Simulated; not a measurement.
Defect migration in ScAl (Pm-3m): Al vacancy, neutral cell. The step: one Al atom jumps into the vacancy from a nearby Al site; the atom moves 3.43 Å along (-1.02, 0.00, 0.00) of the unit cell; the moving atom starts with neighbours Al at 3.33, Al at 3.36, 3 Al at 3.38; 4 Sc at 2.90, 4 Sc at 2.93 Å and ends with Al at 3.33, Al at 3.36, 3 Al at 3.38; 4 Sc at 2.90, 4 Sc at 2.93 Å. DFT values are from the program (plane-wave PAW, 420 eV unless said) in a cell of 36 host sites, spin-restricted, static, with no finite-size correction. Forms of the defect that were not tried may lie lower. For the PBE band: the saddle point's order was not checked, and it lies on a symmetry element of the cell, where a band can be held.

```
Level                                                                           Forward barrier (eV)  Cost of the band or of the saddle's single point
------------------------------------------------------------------------------  --------------------  ------------------------------------------------
CHGNet universal potential (has no charge state), its own band                                  1.53                                                 -
PBE, a 2×2×3 k-point mesh shifted by half a step, band relaxed                                  2.50                      very roughly 16 core-minutes
PBE, a 3×3×4 k-point mesh shifted by half a step, same geometries                               2.46           about 2.4 core-minutes (a rough figure)
r2SCAN at 500 eV, a 2×2×3 k-point mesh shifted by half a step, same geometries                     …           about 2.2 core-minutes (a rough figure)
```

### Question
Some entries are withheld; supply them.

### Answer

- r2SCAN at 500 eV, a 2×2×3 k-point mesh shifted by half a step, same geometries, Forward barrier (eV): 2.74

The program is a quantum-chemistry and plane-wave code.
